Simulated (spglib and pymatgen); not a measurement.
Space group P4₂/mnm (No. 136); a = 7.085 Å, b = 7.085 Å, c = 3.760 Å, α = 90.00°, β = 90.00°, γ = 90.00°

```csv
atom,site,symmetry,x,y,z
Y,2b,m.mm,0.0000,0.0000,0.5000
Fe,8i,m..,0.0857,0.3543,0.0000
Si,4g,m.2m,0.2809,0.2809,0.5000
```

Task: Which reflections appear in the electron diffraction pattern down [100]?

Result: one of each Friedel pair, out to 0.78 1/Å (kinematic intensities, thin crystal, no double diffraction; above 0.5 % of the strongest):

```json
[
 {"hkl": "020", "g (1/Å)": "0.282", "d (Å)": "3.542", "I (%)": "1.3"},
 {"hkl": "011", "g (1/Å)": "0.301", "d (Å)": "3.321", "I (%)": "2.5"},
 {"hkl": "0 1 -1", "g (1/Å)": "0.301", "d (Å)": "3.321", "I (%)": "2.5"},
 {"hkl": "002", "g (1/Å)": "0.532", "d (Å)": "1.880", "I (%)": "100"},
 {"hkl": "040", "g (1/Å)": "0.565", "d (Å)": "1.771", "I (%)": "0.6"},
 {"hkl": "022", "g (1/Å)": "0.602", "d (Å)": "1.661", "I (%)": "0.7"},
 {"hkl": "0 2 -2", "g (1/Å)": "0.602", "d (Å)": "1.661", "I (%)": "0.7"},
 {"hkl": "051", "g (1/Å)": "0.754", "d (Å)": "1.326", "I (%)": "4.0"},
 {"hkl": "0 5 -1", "g (1/Å)": "0.754", "d (Å)": "1.326", "I (%)": "4.0"},
 {"hkl": "042", "g (1/Å)": "0.776", "d (Å)": "1.289", "I (%)": "0.5"},
 {"hkl": "0 4 -2", "g (1/Å)": "0.776", "d (Å)": "1.289", "I (%)": "0.5"}
]
```

Coordinates from mp-1104575 of the Materials Project (computed, not measured). Analysis: spglib and pymatgen, 0.01 Å.
